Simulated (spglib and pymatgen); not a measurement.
**NdInCu₄: a form to analyse**

Space group F-43m (No. 216); a = b = c = 7.2838 Å, α = β = γ = 90.00°

```
atom  site  symmetry       x       y       z
----  ----  --------  ------  ------  ------
Nd      4c      -43m  0.2500  0.2500  0.2500
In      4a      -43m  0.0000  0.0000  0.0000
Cu     16e       .3m  0.6260  0.6260  0.6260
```

Question: Which reflections appear in the electron diffraction pattern down [210]?

Answer: one of each Friedel pair, out to 0.82 1/Å (kinematic intensities, thin crystal, no double diffraction; above 0.5 % of the strongest):

```json
[
 {"hkl": "002", "g (1/Å)": "0.275", "d (Å)": "3.642", "I (%)": "7.4"},
 {"hkl": "004", "g (1/Å)": "0.549", "d (Å)": "1.821", "I (%)": "1.5"},
 {"hkl": "2 -4 0", "g (1/Å)": "0.614", "d (Å)": "1.629", "I (%)": "0.6"},
 {"hkl": "2 -4 2", "g (1/Å)": "0.673", "d (Å)": "1.487", "I (%)": "100"},
 {"hkl": "2 -4 -2", "g (1/Å)": "0.673", "d (Å)": "1.487", "I (%)": "100"},
 {"hkl": "2 -4 4", "g (1/Å)": "0.824", "d (Å)": "1.214", "I (%)": "0.6"},
 {"hkl": "2 -4 -4", "g (1/Å)": "0.824", "d (Å)": "1.214", "I (%)": "0.6"}
]
```

Coordinates from mp-1206278 of the Materials Project (computed, not measured). Worked out with spglib and pymatgen to 0.01 Å.
